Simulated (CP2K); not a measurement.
Band structure of Y2Al3Si2 (P1, 7 atoms in the cell).

```
Y2Al3Si2
1.0
    5.46548     0.00000     0.00000
    3.97197     3.75433     0.00000
   -1.18727    -0.47231     6.48250
Y Al Si
2 3 2
Cartesian
  2.79662   1.10527   4.37333
  5.46104   2.15183   2.11385
  5.50545   2.23442   5.64963
  2.73638   1.09822   0.86564
  0.00413   0.01228  -0.03586
  8.14805   3.21178   2.33509
  0.09888   0.03226   4.14581
```

Computed with PBEsol, GPW, DZVP-MOLOPT-PBE-GTH basis, GTH-PBE potentials (POTENTIAL_UZH) in CP2K.

Settings: CUTOFF = 500 Ry; REL_CUTOFF = 50 Ry; SMEAR/METHOD = GAUSSIAN; SIGMA = 0.1 eV; KPOINTS/SCHEME = MONKHORST-PACK 5 5 3; XC_FUNCTIONAL = PBE:PBESOL; Y/BASIS_SET = DZVP-MOLOPT-PBE-GTH-q11; Y/POTENTIAL = GTH-PBE-q11; Al/BASIS_SET = DZVP-MOLOPT-PBE-GTH-q3; Al/POTENTIAL = GTH-PBE-q3; Si/BASIS_SET = DZVP-MOLOPT-PBE-GTH-q4; Si/POTENTIAL = GTH-PBE-q4; METHOD = GPW; EPS_DEFAULT = 1e-11.

The starting cell comes from a database of computed structures (which also holds hypothetical and non-ambient phases and stackings), without a prior relaxation at this level. Its atoms were displaced at random from the sites of space group no. 12. Values carry the incompleteness of an atom-centred basis. The potentials were made for another functional than the one used.

Levels in eV from the Fermi level, bands 16 to 21:
```json
[
 {"point": "Γ", "16": "-1.96", "17": "-1.74", "18": "-1.37", "19": "0.16", "20": "0.24", "21": "0.33"},
 {"point": "Y", "16": "-1.47", "17": "-0.70", "18": "-0.59", "19": "-0.36", "20": "0.10", "21": "0.95"},
 {"point": "F", "16": "-2.29", "17": "-1.76", "18": "-0.72", "19": "-0.23", "20": "0.52", "21": "0.90"},
 {"point": "L", "16": "-1.93", "17": "-1.82", "18": "-1.08", "19": "-0.72", "20": "0.18", "21": "1.32"},
 {"point": "Z", "16": "-1.89", "17": "-1.67", "18": "-1.38", "19": "-0.34", "20": "1.04", "21": "1.12"}
]
```

Bands cross the Fermi level along this path, so the cell is metallic at this level.

Higher empty bands are left out: an atom-centred basis made for the valence describes them poorly.
